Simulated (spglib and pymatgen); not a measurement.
Na$_{2}$(TaS$_{2}$)$_{3}$: trigonal, a = 5.8357 Å, b = 5.8357 Å, c = 43.1668 Å, α = 90.00°, β = 90.00°, γ = 120.00°.

Problem. Compute d for (1 2 -1) and (-1 1 1) and their interplanar angle.

Solution. d(1 2 -1) = 1.908 Å, d(-1 1 1) = 5.020 Å, angle between normals 79.5°; both lie in the zone [101].

Problem. Compute d for (3 3 -1) and (3 -1 2) and their interplanar angle.

Solution. d(3 3 -1) = 0.972 Å, d(3 -1 2) = 1.903 Å, angle between normals 49.5°; both lie in the zone [5 -9 -12].

Problem. Compute d for (2 -1 1) and (313) and their interplanar angle.

Solution. d(2 -1 1) = 2.911 Å, d(313) = 1.395 Å, angle between normals 43.8°; both lie in the zone [-4 -3 5].

Structure: Materials Project mp-1221434, relaxed with DFT. By spglib and pymatgen, symprec 0.01 Å.
